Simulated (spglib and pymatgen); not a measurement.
Simulated powder pattern, Fe Kα, λ = 1.93735 Å (kinematic, ideal powder, no thermal factors, no anomalous dispersion; the 14 strongest lines at most, above 1 %, up to 2θ = 90°):

| 2θ (°) | I/Imax (%) |
|---|---|
| 32.33 | 21 |
| 32.47 | 20 |
| 39.62 | 39 |
| 41.51 | 100 |
| 41.74 | 95 |
| 42.59 | 44 |
| 59.57 | 38 |
| 61.09 | 30 |
| 61.78 | 12 |
| 67.24 | 16 |
| 67.49 | 16 |
| 77.22 | 23 |
| 77.31 | 23 |
| 77.37 | 24 |

Which structure gives this pattern?
A) Y2MnNiO6, P2₁/c (No. 14), a = 5.2799 Å, b = 5.5998 Å, c = 9.2064 Å, α = γ = 90.00°, β = 124.59°
B) YCrTeO6, P-31c (No. 163), a = b = 5.1914 Å, c = 9.8350 Å, α = β = 90.00°, γ = 120.00°
C) Y2MnCrO6, P2₁/c (No. 14), a = 7.6240 Å, b = 5.3349 Å, c = 5.7164 Å, α = γ = 90.00°, β = 90.44°
D) Li4Mn3Cr3O12, F222 (No. 22), a = 5.6712 Å, b = 8.9216 Å, c = 16.9902 Å, α = β = γ = 90.00°

C, Y2MnCrO6, P2₁/c (No. 14), a = 7.6240 Å, b = 5.3349 Å, c = 5.7164 Å, α = γ = 90.00°, β = 90.44°

Other candidates: Li4Mn3Cr3O12, DFT-relaxed, Materials Project mp-780881; YCrTeO6, DFT-relaxed, Materials Project mp-1105234; Y2MnNiO6, DFT-relaxed, Materials Project mp-19192.

Structure: Materials Project mp-1189214, relaxed with DFT. (spglib and pymatgen; tolerance 0.01 Å.)
